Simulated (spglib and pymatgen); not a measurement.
```
CELL_PARAMETERS angstrom
      7.26775     0.00000     0.00000
     -3.63387     6.29406     0.00000
      0.00000     0.00000     5.84405
ATOMIC_POSITIONS crystal
  Y  0.33432 0.16716 0.75000
  Y  0.66568 0.83284 0.25000
  Y  0.16716 0.33432 0.25000
  Y  0.83284 0.66568 0.75000
  Y  0.83284 0.16716 0.75000
  Y  0.16716 0.83284 0.25000
  Dy 0.66667 0.33333 0.25000
  Dy 0.33333 0.66667 0.75000
```

Compute the reciprocal basis b1, b2, b3 (a_i·b_j = 2π δ_ij).

rows in 1/Å:
```
0.8645  0.4991  0.0000
0.0000  0.9983  0.0000
0.0000  0.0000  1.0751
```

Zone volume 0.9279 Å⁻³.

Reduce the Γ-centred 7×7×8 Monkhorst–Pack mesh by symmetry and time reversal: how many points are left?

40 of 392.

The structure is the DFT-relaxed one (GGA, GGA+U or r2SCAN) of Materials Project entry mp-1184149. Worked out with spglib and pymatgen to 0.01 Å.
